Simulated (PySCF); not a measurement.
Gas-phase reaction: Ga₂H₆ + 2 CH₃C(CH₃)₂CH₃ → 2 Ga(CH₃)₃ + 4 CH₃

Computed with PySCF and rigid-rotor harmonic-oscillator thermochemistry at 1 bar. † marks an energy on the PBE0/def2-TZVP geometry and frequencies. CCSD(T) freezes the core. Open shells (unrestricted): CH₃ (multiplicity 2); the rest are closed-shell singlets. B3LYP is the form with VWN-RPA correlation. Ga: all electrons, no relativistic terms. Methyl groups turn as free rotors in Ga(CH₃)₃. Ga₂H₆: computed as isolated molecules; such fragments, hydroxides, amides, oligomers or adducts are transient or little studied in the gas. CCSD(T) isn't extrapolated to the basis-set limit. The harmonic model lacks anharmonicity and excited electronic states, which grow with temperature; levels with a mode under 35 cm⁻¹ are left out. Internal rotation in CH₃C(CH₃)₂CH₃ is treated as a harmonic vibration of one conformer, which makes the entropy rough.

ΔH° and ΔS° at 298 K: B3LYP/def2-TZVP† 617 kJ, 583 J/K; BLYP/def2-TZVP† 582 kJ, 583 J/K; CCSD(T)/def2-SVP† 769 kJ, 583 J/K.

### Question
With the heat capacities included, give log10 K (1 bar) at 500, 600, 800, 1000, 1800 K from B3LYP/def2-TZVP†, BLYP/def2-TZVP†, CCSD(T)/def2-SVP†.

### Answer
| T (K) | B3LYP/def2-TZVP† | BLYP/def2-TZVP† | CCSD(T)/def2-SVP† |
|---|---|---|---|
| 500 | -33.7 | -30.1 | -49.6 |
| 600 | -22.9 | -19.8 | -36.1 |
| 800 | -9.4 | -7.1 | -19.3 |
| 1000 | -1.4 | 0.4 | -9.3 |
| 1800 | 12.1 | 13.2 | 7.7 |
